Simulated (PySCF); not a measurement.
The scaffold HS-X carries different groups X. Gas-phase values, no solvent. One relaxed conformer stands for each flexible species; it need not be the lowest. Strings in code marks are SMILES.

Level of theory: PBE-D3(BJ)/def2-TZVP // B3LYP-D3(BJ)/def2-TZVP (PySCF). All candidates: neutral, multiplicity 1. Excitations are Tamm–Dancoff values on a coarser integration grid. The basis has no diffuse functions, so Rydberg states are missing or too high.

| Quantity | Value |
|---|---|
| HOMO–LUMO gap | 3.58 eV |
| LUMO | -2.44 eV |
| T1 excitation (TDA) | 3.24 eV |

Problem. Identify which member has these values.
A. `O=CS` (O–C–S–H torsion 180°)
B. `S[SeH]` (H–S–Se–H torsion 90°)
C. `N#CCS`
D. `C[Si](C)(C)S` (C–Si–S–H torsion 180°)

Solution. B, `S[SeH]` (H–S–Se–H torsion 90°). The others give `O=CS` (O–C–S–H torsion 180°): 4.36 eV, -2.15 eV, 4.01 eV; `N#CCS`: 4.82 eV, -1.59 eV, 4.48 eV; `C[Si](C)(C)S` (C–Si–S–H torsion 180°): 5.46 eV, -0.33 eV, 5.22 eV
